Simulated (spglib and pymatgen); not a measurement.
Cu₃SbS₄: tetragonal, a = 5.3654 Å, b = 5.3654 Å, c = 10.7380 Å, α = 90.00°, β = 90.00°, γ = 90.00°.

### Question
Compute d for (012) and (-2 -1 3) and their interplanar angle.

### Answer
d(012) = 3.795 Å, d(-2 -1 3) = 1.993 Å, angle between normals 82.5°; both lie in the zone [5 -4 2].

### Question
Compute d for (-2 -1 3) and (323) and their interplanar angle.

### Answer
d(-2 -1 3) = 1.993 Å, d(323) = 1.374 Å, angle between normals 123.2°; both lie in the zone [-9 15 -1].

### Question
Give the spacings of the planes (311) and (111) and the angle between them.

### Answer
d(311) = 1.676 Å, d(111) = 3.577 Å, angle between normals 27.7°; both lie in the zone [0 -1 1].

Structure: Materials Project mp-5702, relaxed with DFT. By spglib and pymatgen, symprec 0.01 Å.
